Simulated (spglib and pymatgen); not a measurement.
```cif
data_Cl10K2Na8
_chemical_formula_sum 'K2 Na8 Cl10'
_space_group_name_H-M_alt 'Immm'
_space_group_IT_number 71
_space_group_name_Hall '-I 2 2'
_cell_length_a 4.02669
_cell_length_b 5.81168
_cell_length_c 20.37133
_cell_angle_alpha 90.000
_cell_angle_beta 90.000
_cell_angle_gamma 90.000
loop_
_atom_site_label
_atom_site_type_symbol
_atom_site_symmetry_multiplicity
_atom_site_Wyckoff_symbol
_atom_site_fract_x
_atom_site_fract_y
_atom_site_fract_z
_atom_site_occupancy
K1 K 2 a 0.00000 0.00000 0.00000 1
Na1 Na 4 i 0.00000 0.00000 0.39659 1
Na2 Na 4 i 0.00000 0.00000 0.20469 1
Cl1 Cl 4 j 0.50000 0.00000 0.11197 1
Cl2 Cl 4 j 0.00000 0.50000 0.19907 1
Cl3 Cl 2 d 0.00000 0.50000 0.00000 1
```

Task: Describe the stacking of atomic layers parallel to (100) and the surface mesh of an ideal cut.

Result: Surface mesh 5.812 Å × 20.371 Å, angle 90.0°, area 118.39 Å². The stacking repeats (up to a lateral shift) every 2.013 Å. Layers (atoms within 0.1 Å grouped), per mesh:

| layer | height (Å) | atoms | formal charge | gap to next (Å) |
|---|---|---|---|---|
| 1 | 0.00 | Cl5 K Na4 | 0 | 2.01 |

With formal charges K +1, Na +1, Cl -1: every layer is neutral, Tasker type I (non-polar).

Structure: Materials Project mp-1223382, relaxed with DFT. Worked out with spglib and pymatgen to 0.01 Å.
